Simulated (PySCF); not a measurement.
C₃H₇O, SMILES [CH2]CCO, doublet, PBE0/def2-SVP optimised geometry.

```
11

C      1.57     0.41     1.34
C      0.09     0.47     1.27
C     -0.50    -0.16     0.00
O     -1.90    -0.16     0.00
H      2.08    -0.51     1.67
H      2.20     1.21     0.95
H     -0.37    -0.05     2.13
H     -0.24     1.52     1.32
H     -0.08     0.35    -0.89
H     -0.19    -1.21    -0.06
H     -2.20     0.76     0.00
```

Density from unrestricted PBE0/def2-TZVP (PySCF) at that geometry.

Minimum of the electron density along straight lines between bonded atoms, close to the bond critical point (lines longer than 1.1 times the sum of covalent radii, or with two minima, are not listed):

```tsv
bond	length / Å	ρ at the minimum / e bohr⁻³	∇²ρ there / e bohr⁻⁵	position (fraction from the first atom)
C1–C2	1.484	0.265	-0.70	0.51
C2–C3	1.538	0.244	-0.60	0.50
C3–O4	1.400	0.270	-0.60	0.35
C1–H5	1.093	0.277	-0.95	0.65
C1–H6	1.093	0.277	-0.95	0.65
C2–H7	1.104	0.272	-0.91	0.64
C2–H8	1.106	0.270	-0.90	0.64
C3–H9	1.109	0.275	-0.94	0.64
C3–H10	1.102	0.281	-0.99	0.65
O4–H11	0.963	___	___	0.80
```

Problem. Complete the blanks.

Solution. 
- O4–H11, ρ at the minimum / e bohr⁻³: 0.363
- O4–H11, ∇²ρ there / e bohr⁻⁵: -2.45
